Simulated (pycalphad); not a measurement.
**Effect of Fe content in Al-Mg-Cu-Fe**

CALPHAD calculation (pycalphad, COST 507 light-alloy database (1999)), 1 atm. The database dates from 1999; later assessments differ in places, in temperatures and in the compounds included. The system is extrapolated from its subsystems; higher-order compounds may be missing. Phase fractions are per mole of atoms.

```tsv
alloy	liquidus (K)	first solid	solidus (K)	phases at 475 K
Al-0.46Mg-2.11Cu-0.06Fe (at.%)	918	fcc	825	fcc 0.93, ALCU_THETA 0.05, SPHASE 0.01, AL13FE4 under 0.01
Al-0.46Mg-2.11Cu-0.26Fe (at.%)	916	fcc	824	fcc 0.92, ALCU_THETA 0.05, AL13FE4 0.01, SPHASE 0.01
Al-0.46Mg-2.11Cu-0.39Fe (at.%)	915	fcc	824	fcc 0.92, ALCU_THETA 0.05, AL13FE4 0.02, SPHASE 0.01
Al-0.46Mg-2.11Cu-0.52Fe (at.%)	…	fcc	824	…
Al-0.46Mg-2.11Cu-0.78Fe (at.%)	943	AL13FE4	823	fcc 0.90, ALCU_THETA 0.05, AL13FE4 0.03, SPHASE 0.01
```

Task: Fill in the missing entries.

Result: 
- Al-0.46Mg-2.11Cu-0.52Fe (at.%), liquidus (K): 914
- Al-0.46Mg-2.11Cu-0.52Fe (at.%), phases at 475 K: fcc 0.91, ALCU_THETA 0.05, AL13FE4 0.02, SPHASE 0.01

Database names, with the compositions (at.%) that they take in these runs: AL13FE4: Al 76 Fe 24; ALCU_THETA: Al 67 Cu 32; SPHASE: Al 50 Mg 25 Cu 25.
